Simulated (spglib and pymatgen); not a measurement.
## Sc2Co12P7: a form to analyse

```yaml
crystal:
  lattice:
    - [8.95680, 0.00000, 0.00000]
    - [-4.47840, 7.75682, 0.00000]
    - [0.00000, 0.00000, 3.53730]
  atoms:
    - { symbol: Sc, position: [0.66667, 0.33333, 0.00000] }
    - { symbol: Sc, position: [0.00000, 0.00000, 0.50000] }
    - { symbol: Co, position: [0.77157, 0.04223, 0.00000] }
    - { symbol: Co, position: [0.27067, 0.22843, 0.00000] }
    - { symbol: Co, position: [0.95777, 0.72933, 0.00000] }
    - { symbol: Co, position: [0.48817, 0.54593, 0.00000] }
    - { symbol: Co, position: [0.05777, 0.51183, 0.00000] }
    - { symbol: Co, position: [0.45407, 0.94223, 0.00000] }
    - { symbol: Co, position: [0.71527, 0.61133, 0.50000] }
    - { symbol: Co, position: [0.89607, 0.28473, 0.50000] }
    - { symbol: Co, position: [0.38867, 0.10393, 0.50000] }
    - { symbol: Co, position: [0.56687, 0.79873, 0.50000] }
    - { symbol: Co, position: [0.23187, 0.43313, 0.50000] }
    - { symbol: Co, position: [0.20127, 0.76813, 0.50000] }
    - { symbol: P, position: [0.74287, 0.78393, 0.00000] }
    - { symbol: P, position: [0.04107, 0.25713, 0.00000] }
    - { symbol: P, position: [0.21607, 0.95893, 0.00000] }
    - { symbol: P, position: [0.44887, 0.37393, 0.50000] }
    - { symbol: P, position: [0.92507, 0.55113, 0.50000] }
    - { symbol: P, position: [0.62607, 0.07493, 0.50000] }
    - { symbol: P, position: [0.33333, 0.66667, 0.00000] }
```

Q: Compute the reciprocal basis b1, b2, b3 (a_i·b_j = 2π δ_ij).

A: rows in 1/Å:
```
0.7015  0.4050  0.0000
0.0000  0.8100  0.0000
0.0000  0.0000  1.7763
```

Zone volume 1.009 Å⁻³.

Q: Reduce the Γ-centred 3×3×6 Monkhorst–Pack mesh by symmetry and time reversal: how many points are left?

A: 12 of 54.

Q: Which high-symmetry points and path would a band plot use?

A: This is not unique; one that fits is the path of Hinuma et al. (seekpath, lattice type hP2): Γ–M, M–K, K–Γ, Γ–A, A–L, L–H, H–A, L–M, H–K.

```
point      k1      k2      k3
-----  ------  ------  ------
Γ      0.0000  0.0000  0.0000
M      0.5000  0.0000  0.0000
K      0.3333  0.3333  0.0000
A      0.0000  0.0000  0.5000
L      0.5000  0.0000  0.5000
H      0.3333  0.3333  0.5000
```

The structure is the DFT-relaxed one (GGA, GGA+U or r2SCAN) of Materials Project entry mp-1191428. Analysis: spglib and pymatgen, 0.01 Å.
